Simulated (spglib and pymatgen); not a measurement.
Input:

```
Y4GeS3
1.0
    1.99645     1.15265    12.95956
   -1.99645     1.15265    12.95956
    0.00000    -2.30530    12.95956
Y Ge S
4 1 3
Direct
  0.37516   0.37516   0.37516
  0.62484   0.62484   0.62484
  0.12785   0.12785   0.12785
  0.87215   0.87215   0.87215
  0.00000   0.00000   0.00000
  0.24721   0.24721   0.24721
  0.75279   0.75279   0.75279
  0.50000   0.50000   0.50000
```

Task: What is the symmetry of this crystal? Give space group, standard cell and sites.

Result: Trigonal, point group -3m, Pearson symbol hR8; the primitive cell holds 8 atoms. Sites, in one of the equivalent choices of origin:

Space group R-3m, hexagonal axes (No. 166); a = b = 3.993 Å, c = 38.879 Å, α = β = 90.00°, γ = 120.00°

| atom | site | symmetry | x | y | z |
|---|---|---|---|---|---|
| Y | 6c | 3m | 0.0000 | 0.0000 | 0.3752 |
| Y | 6c | 3m | 0.0000 | 0.0000 | 0.1279 |
| Ge | 3a | -3m | 0.0000 | 0.0000 | 0.0000 |
| S | 6c | 3m | 0.0000 | 0.0000 | 0.2472 |
| S | 3b | -3m | 0.0000 | 0.0000 | 0.5000 |

Coordinates from mp-1216063 of the Materials Project (computed, not measured). Worked out with spglib and pymatgen to 0.01 Å.
